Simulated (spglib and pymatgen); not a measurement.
Space group P-4m2 (No. 115); a = 4.3642 Å, b = 4.3642 Å, c = 6.1592 Å, α = 90.00°, β = 90.00°, γ = 90.00°

```json
[
 {"atom": "Cd", "site": "1c", "symmetry": "-4m2", "x": "0.5000", "y": "0.5000", "z": "0.5000"},
 {"atom": "Hg", "site": "1a", "symmetry": "-4m2", "x": "0.0000", "y": "0.0000", "z": "0.0000"},
 {"atom": "Se", "site": "2g", "symmetry": "2mm.", "x": "0.0000", "y": "0.5000", "z": "0.2530"}
]
```

In a 2×2×2 supercell of the conventional cell, repeated periodically, the Hg atom at (0.0000, 0.0000, 0.0000) of the first cell is replaced by Sc; no atom relaxes.

Q: What space group results, and how do the sites split?

A: Tetragonal, point group -42m (order 8, from 8), Pearson symbol tP32. Sites in one of the equivalent settings:

Space group P-4m2 (No. 115); a = 8.7285 Å, b = 8.7285 Å, c = 12.3185 Å, α = 90.00°, β = 90.00°, γ = 90.00°

```csv
atom,site,symmetry,x,y,z
Cd,8l,1,0.2500,0.2500,0.2500
Sc,1a,-4m2,0.0000,0.0000,0.0000
Hg,1d,-4m2,0.0000,0.0000,0.5000
Hg,2g,2mm.,0.0000,0.5000,0.0000
Hg,2g,2mm.,0.0000,0.5000,0.5000
Hg,1b,-4m2,0.5000,0.5000,0.0000
Hg,1c,-4m2,0.5000,0.5000,0.5000
Se,4j,.m.,0.0000,0.2500,0.1265
Se,4j,.m.,0.2500,0.0000,0.3735
Se,4k,.m.,0.5000,0.2500,0.1265
Se,4k,.m.,0.2500,0.5000,0.3735
```

Coordinates from mp-1226729 of the Materials Project (computed, not measured). Analysis: spglib and pymatgen, 0.01 Å.
